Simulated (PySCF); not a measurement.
Gas-phase reaction: NH3 + 3 SiH4 = trisilylamine + 3 H2

Method: PySCF energies plus ideal-gas RRHO corrections (1 bar). † marks an energy on the PBE0/def2-TZVP geometry and frequencies. All species are closed-shell singlets.

ωB97M-V/def2-TZVP† gives ΔH°(298 K) = -125 kJ.

Problem. What do ωB97X-V/def2-TZVP†, LDA/def2-TZVP†, PBE0/def2-SVP† give?

Solution. ωB97X-V/def2-TZVP†: -118 kJ; LDA/def2-TZVP†: -116 kJ; PBE0/def2-SVP†: -70 kJ. For scale, ΔH°(298 K) is -125 kJ at this level, -118 kJ at ωB97X-V/def2-TZVP†, and runs from -155 to -64 kJ over the 17 levels computed.
